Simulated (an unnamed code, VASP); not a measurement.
# Cross-check of MoWSe3S (2H-MoSSe under 2H-WSe2, AA') between VASP and the unnamed code

One calculation is typed for both programs; each brings its own data sets. How far apart do they land? Of the first pair: The structure shown is the start of the unnamed-code relaxation below; VASP solves that cell, so the two are compared at the walk's first step.

Program: the unnamed code. Level of theory: plane waves, with VASP 6.6.1 beside it; PBE with D3(BJ). Results are calculated unless marked as measured.

## 1. The structure

The cell holds 6 atoms: 3 Se, 1 Mo, 1 S and 1 W. Cell: a = 3.285 Å, b = 3.285 Å, c = 51.383 Å, α = 90.0°, β = 90.0°, γ = 120.0°. Vacuum lies along c.

## 2. The unnamed code: relaxation, PBE with D3(BJ)

The unnamed code runs on its default PAW (the set named soft_2) files.

The two programs are compared at the cell with which this relaxation starts, whose forces are those of its first step.

input.yaml

```yaml
crystal:
  lattice:
    - [3.285, 0.0, 0.0]
    - [-1.6425, 2.8448934514, 0.0]
    - [0.0, 0.0, 51.3834193132]
  atoms:
    - { symbol: Se, position: [0.3333333333, 0.6666666667, 0.4009075355] }
    - { symbol: Mo, position: [0.0, 0.0, 0.4361022635] }
    - { symbol: S, position: [0.3333333333, 0.6666666667, 0.4669418988] }
    - { symbol: Se, position: [0.0, 0.0, 0.5262995678] }
    - { symbol: W, position: [0.3333333333, 0.6666666667, 0.5626960162] }
    - { symbol: Se, position: [0.0, 0.0, 0.5990924645] }
  periodic: [true, true, false]
kpoints:
  mp_grid: { grid: [12, 12, 1] }
hamiltonian:
  xc: pbe
  dispersion: d3bj
scf:
  occupations: { method: fermi_dirac, width: 0.05 }
  convergence: { dr2_threshold: 1.0e-09 }
relax:
  f_tol: 0.004
  max_steps: 90
  cell: {}
output:
  write_potential: true
  write_density: true
  volumetric_format: npy
```

Run with:

```sh
$ dft run input.yaml --threads 4 --pin off --max-ram 12288MiB --backend cpu --events-out ev --progress --plain --runs-dir out
```

Numbers of over 12 decimals in the logs are rounded to 6 here.

Output:

```text
Warning: relax.cell: scf.convergence.dr2_threshold = 1e-9 eV is looser than the 1.47286100791e-10 eV advised for a relaxation that steers and ends on the stress (1e-10 eV for each atom of the cell: 6, times the square of relax.cell.stress_2d_tol = 0.05 N/m over 20.2 Å (the atoms' height at the walk's start and 5 Å past either face), 2.477e-2 GPa, over a crystal's default 0.05). What an SCF threshold leaves in a stress goes as its square root, and in the free energy as the threshold itself, and one threshold admits the most on a small cell: [figures from the program's tests cut] Set scf.convergence.dr2_threshold to 1.47286100791e-10 eV or tighter. [rest of the remark cut]
Engine: dft, aarch64-unknown-linux-gnu
Pseudopotentials: kind: paw
Pseudopotential: Se, paw, valence charge 16, recommended cutoff 420 eV (normal), Se.paw
Pseudopotential: Mo, paw, valence charge 14, recommended cutoff 420 eV (normal), Mo.paw
Pseudopotential: S, paw, valence charge 6, recommended cutoff 420 eV (normal), S.paw
Pseudopotential: W, paw, valence charge 14, recommended cutoff 420 eV (normal), W.paw
Functional definition: PBE
  parameter kappa = 0.804
  parameter beta = 0.066725
  exchange = pbe_x(kappa = kappa, mu = beta*pi^2/3)
  correlation = pbe_c(beta = beta)
Crystal: 6 atoms, lattice volume = 480.202 Å³
Basis set: ecut = 420 eV, 9531 PW (Γ), exchange–correlation on 48×48×720 points (8 copies of the dense FFT grid, shifted against one another)
Bands: 50, of which v1, the nominal top of the filled ones, is band 41 counted from 1 (40 counted from 0)
Symmetry: 6 space group operations
Space group: P3m1 (ITA 156), of the structure as read, at distance tolerance 7.8e-5 Å
k-points: 19 of 144 (time reversal used)
Non-local potential: Se, projectors of the file, l = 0: 2, l = 1: 2, l = 2: 3, l = 3: 1
Non-local potential: Mo, projectors of the file, l = 0: 3, l = 1: 2, l = 2: 2, l = 3: 1
Non-local potential: S, projectors of the file, l = 0: 2, l = 1: 2, l = 2: 2
Non-local potential: W, projectors of the file, l = 0: 3, l = 1: 2, l = 2: 2, l = 3: 1
PAW form: soft (Blöchl's): semilocal exchange-correlation on the pseudo side does not see the compensation charge
PAW one-centre angular grid: Se, 590 points (default); XC on 64 Gauss nodes
PAW one-centre angular grid: Mo, 590 points (default); XC on 64 Gauss nodes
PAW one-centre angular grid: S, 110 points (default); XC on 64 Gauss nodes
PAW one-centre angular grid: W, 590 points (default); XC on 64 Gauss nodes
Initial density: superposition of atomic densities (neutral atoms: chi_scale 0, normalization atom), corrected by the library's trained network
Initial wavefunctions: pseudopotential atomic-orbital guess
Functional: x = pbe(κ = 0.804, μ = 0.219515), c = pbe(β = 0.066725)
SCF iter   1: F=—  HF=-32655.764360 eV  |F-HF|=—  |Δ(HF+E_count)|=         —  Δρ=3.44e-3  dr2=4.20e-1  ethr=1.77e-3  ⟨swp⟩=14.5  Hψ=5386  notcnv=0
preconditioner: auto → Resta (q_TF=auto, 2.032 Å⁻¹)  ε∞=2.7  [insulator: Δε(μ)=0.969 eV  Ē_g=7.823 eV  σ=0.050 eV  W_gap=1.00  n_scr=32 (ndim 8)  ℏωp=10.2 eV  f_vac=0.729  D(μ)=0.00/eV (n_scr^D=0)  ε∞_Penn≈2.7  vacuum switching on, ρ_ref=4.4e-3 e/Å³]
SCF iter   2: F=—  HF=-32655.824110 eV  |F-HF|=—  |Δ(HF+E_count)|=   5.97e-2  Δρ=5.01e-3  dr2=1.25e0  ethr=5.12e-4  ⟨swp⟩=4.1  Hψ=1849  notcnv=0  defer=22  recentre
SCF iter   3: F=—  HF=-32655.737188 eV  |F-HF|=—  |Δ(HF+E_count)|=   8.69e-2  Δρ=1.76e-3  dr2=4.45e-2  ethr=5.12e-4  ⟨swp⟩=3.4  Hψ=1544  notcnv=0  defer=22
SCF iter   4: F=—  HF=-32655.738537 eV  |F-HF|=—  |Δ(HF+E_count)|=   1.35e-3  Δρ=7.06e-4  dr2=2.33e-2  ethr=5.42e-5  ⟨swp⟩=2.7  Hψ=1652  notcnv=0  defer=26
SCF iter   5: F=—  HF=-32655.737136 eV  |F-HF|=—  |Δ(HF+E_count)|=   1.40e-3  Δρ=3.91e-4  dr2=1.00e-3  ethr=2.84e-5  ⟨swp⟩=2.3  Hψ=1157  notcnv=0  defer=26
SCF iter   6: F=—  HF=-32655.737320 eV  |F-HF|=—  |Δ(HF+E_count)|=   1.84e-4  Δρ=2.56e-4  dr2=9.43e-4  ethr=1.22e-6  ⟨swp⟩=3.7  Hψ=1985  notcnv=0  defer=26
SCF iter   7: F=—  HF=-32655.737283 eV  |F-HF|=—  |Δ(HF+E_count)|=   3.70e-5  Δρ=1.06e-4  dr2=8.32e-5  ethr=1.15e-6  ⟨swp⟩=2.6  Hψ=1204  notcnv=0  defer=26
SCF iter   8: F=—  HF=-32655.737338 eV  |F-HF|=—  |Δ(HF+E_count)|=   5.43e-5  Δρ=4.01e-5  dr2=8.00e-6  ethr=1.02e-7  ⟨swp⟩=3.2  Hψ=1619  notcnv=0  defer=26
[...]
Initial wavefunctions: pseudopotential atomic-orbital guess (no wavefunctions were taken with the density)
iter 1 solved again at ethr=6.03e-8 eV; its pass at ethr=3.10e-3 eV (dr2=4.95e-5 eV) is discarded
SCF iter   1: F=—  HF=-32656.433715 eV  |F-HF|=—  |Δ(HF+E_count)|=         —  Δρ=1.63e-5  dr2=1.80e-7  ethr=6.03e-8  ⟨swp⟩=7.3  Hψ=10621  notcnv=0
preconditioner: auto → Resta (q_TF=auto, 2.040 Å⁻¹)  ε∞=2.5  [insulator: Δε(μ)=0.703 eV  Ē_g=8.457 eV  σ=0.050 eV  W_gap=1.00  n_scr=32 (ndim 8)  ℏωp=10.3 eV  f_vac=0.741  D(μ)=0.00/eV (n_scr^D=0)  ε∞_Penn≈2.5  vacuum switching on, ρ_ref=5.2e-3 e/Å³]
SCF iter   2: F=—  HF=-32656.433590 eV  |F-HF|=—  |Δ(HF+E_count)|=   1.25e-4  Δρ=8.45e-6  dr2=4.96e-8  ethr=2.20e-10  ⟨swp⟩=4.2  Hψ=2482  notcnv=0
SCF iter   3: F=—  HF=-32656.433590 eV  |F-HF|=—  |Δ(HF+E_count)|=   3.74e-8  Δρ=1.87e-6  dr2=1.92e-8  ethr=6.05e-11  ⟨swp⟩=2.9  Hψ=1953  notcnv=0
SCF iter   4: F=—  HF=-32656.433590 eV  |F-HF|=—  |Δ(HF+E_count)|=  1.42e-10  Δρ=8.91e-7  dr2=1.61e-8  ethr=2.34e-11  ⟨swp⟩=3.1  Hψ=1598  notcnv=0
SCF iter   5: F=—  HF=-32656.433590 eV  |F-HF|=—  |Δ(HF+E_count)|=  5.06e-10  Δρ=4.18e-7  dr2=1.83e-9  ethr=1.97e-11  ⟨swp⟩=2.7  Hψ=1268  notcnv=0
SCF iter   6: F=-32656.433590 eV  HF=-32656.433590 eV  |F-HF|=4.58e-10  |Δ(HF+E_count)|=  4.37e-11  Δρ=1.74e-7  dr2=1.39e-10  ethr=1.22e-12  ⟨swp⟩=17.7  Hψ=7584  notcnv=0
SCF 8 converged in 6 iterations: F = -32656.433590 eV  dr2 = 1.39e-10
relax step   8: F+E_penalty+E_count = -32656.43358989 eV  Δ(F+E_penalty+E_count) = +3.995e-4 eV  max|allowed force component| = 3.076e-4 eV/Å  Δτ_max = 0.0000 Å  P = +0.005 N/m  Ω = 469.697 Å³  fix = [c, alpha, beta]  reactions: c +0.000 N/m  stress off target by 5.20e-3 N/m on what of the cell is left free  SCF on the basis re-selected at this cell (its energy is not comparable with the rows above)  (6 SCF iters)
basis re-selected at this cell: Δ(F+E_penalty+E_count) = +3.995e-4 eV, ΔP = +0.005 N/m vs the last step (what re-selecting the basis moved, of the pressure what is left beyond the Pulay correction that the steps carried, after the strain that the cell walked since its last selection, with what the two solves' SCF thresholds leave and, on support functions, any second-order correction that the steps lacked; it is no m [...]
WARN: The output density's exchange-correlation potential varies sharply where the density is thin. Do not read a vacuum level from v_tot or v_xc, or from such a field of the output density. On a cell that repeats whose density bears no net charge and no dipole along the vacuum's axis use v_es (v_loc + v_h of the components); under efield.dipole_correction with no amplitude use v_es + v_field, which holds any externa [...]
SCF converged after 6 iterations
Free energy (F): -32656.433590 eV
Harris-Foulkes:  -32656.433590 eV  (|F-HF|=4.58e-10)
Internal energy: -32656.433559 eV  (E = F + TS)
E sigma→0 (E₀):  -32656.433575 eV
Entropy (-TS):   -0.000031 eV (-0.005 meV/atom)
Fermi energy:    -4.373354 eV
--- Per-component energies (eV) ---
  E_band       = -2735.943135
  E_kinetic    = 1357.743507
  E_local      = -589608.847559  (includes V_loc(G=0)·N_el)
  E_nonlocal   = -1614.369465
  E_hartree    = 293800.042640
  E_xc         = -862.382962
  E_vxc        = -852.835969  (∫ρ·V_xc dr)
  E_paw        = -18098.314782  (= ΣΔE_a)
  E_vpaw       = 382.282083  (= ΣTr[D̂ρ^β])
  E_aug_tail   = -0.001830  (compensation charges beyond the density's cutoff)
  E_ewald      = 282372.081485
  E_disp       = -2.384594  (pairwise vdW)
  E_smearing   = -0.000031  (= −TS)
  E_closure    = -0.000000  (closes the sum)
  Σ components = -32656.433590   (vs F -32656.433590, Δ=0.00e0)
--- Forces (eV/Å), atoms counted from 1 ---
  atom   1  Se     0.00000000     0.00000000    -0.00018487
  atom   2  Mo     0.00000000     0.00000000    -0.00009675
  atom   3  S      0.00000000     0.00000000    -0.00004898
  atom   4  Se     0.00000000    -0.00000000     0.00000628
  atom   5  W      0.00000000     0.00000000     0.00001786
  atom   6  Se     0.00000000    -0.00000000     0.00030784
  max |Σ_I F_I| component: 1.38e-6 eV/Å
--- 2D stress c σ (N/m, compression-positive) ---
        0.005202      -0.000000      -0.000000
        0.000000       0.005202      -0.000000
       -0.000000      -0.000000       0.000000
  P = ½ c Tr σ = 0.0052 N/m
--- Band table (eV; the first three rows and the last of 19) ---
  k-point 0: bands = [... 37 lower, -5.7905, -5.7905, -5.6298, -4.7366, -2.7924, -2.7924, -2.4386, -2.4386, ... 5 higher]
  k-point 1: bands = [... 37 lower, -5.9777, -5.8735, -5.5966, -4.8835, -2.9460, -2.7611, -2.7078, -2.4989, ... 5 higher]
  k-point 2: bands = [... 37 lower, -6.4130, -6.1077, -5.7426, -5.3110, -3.4143, -2.9774, -2.9397, -2.4764, ... 5 higher]
  k-point 18: bands = [... 37 lower, -7.5718, -7.1700, -5.6030, -4.7334, -4.0299, -2.8944, -2.8528, -2.2846, ... 5 higher]
  the weakly bound empty levels are not read free of the cell's end (no_gap_told)
--- Relaxed structure (7 steps of the walk, 7 accepted, 1 SCFs on fresh bases) ---
  F+E_penalty+E_count = -32656.43358989 eV   max|allowed force component| = 3.076e-4 eV/Å   (the final SCF, on the basis selected at the relaxed cell)
  cell:  # Å, volume = 469.6972 Å³
    - [3.248869, -1.3371212510501233e-18, 0]
    - [-1.624434, 2.813603, 0]
    - [0, 0, 51.3834193132]
  atoms:
    - { symbol: Se, position: [0.333333, 0.666667, 0.406090] }
    - { symbol: Mo, position: [-1.7438753257640893e-18, -3.700743415524895e-17, 0.439115] }
    - { symbol: S, position: [0.333333, 0.666667, 0.468718] }
    - { symbol: Se, position: [0, -3.7007434155248937e-17, 0.526340] }
    - { symbol: W, position: [0.333333, 0.666667, 0.559367] }
    - { symbol: Se, position: [3.8685002080151734e-18, -3.7007434155248937e-17, 0.592410] }
```

It took 2.1 min on 4 threads of Arm Neoverse V1, shared host; peak memory 1.1 GiB.

(Continued in part 2 of 2.)

[Lines on the potential files, build, host, timing and source positions are cut from VASP's logs without a mark.]

[Logs are printed without paths, hosts, clocks, repeated set-up lines and the standing remarks that a program may print on its own settings, such as how far it seeks lower states.]

[Hosts, paths, dates, database ids (printed as entryN), source tags and the programs' standing remarks are cut or masked in the printed files.]

[VASP runs that did not converge can be left out without a line of their own.]
